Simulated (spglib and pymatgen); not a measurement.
# InSn2Br5: a form to analyse

InSn$_{2}$Br$_{5}$: tetragonal, a = 8.3977 Å, b = 8.3977 Å, c = 14.6189 Å, α = 90.00°, β = 90.00°, γ = 90.00°.

Compute d for (-2 1 1) and (321) and their interplanar angle.

d(-2 1 1) = 3.637 Å, d(321) = 2.300 Å, angle between normals 115.8°; both lie in the zone [-1 5 -7].

Give the spacings of the planes (131) and (2 -1 -1) and the angle between them.

d(131) = 2.613 Å, d(2 -1 -1) = 3.637 Å, angle between normals 100.3°; both lie in the zone [-2 3 -7].

Give the spacings of the planes (320) and (-1 1 0) and the angle between them.

d(320) = 2.329 Å, d(-1 1 0) = 5.938 Å, angle between normals 101.3°; both lie in the zone [001].

The structure is the DFT-relaxed one (GGA, GGA+U or r2SCAN) of Materials Project entry mp-23507. (spglib and pymatgen; tolerance 0.01 Å.)
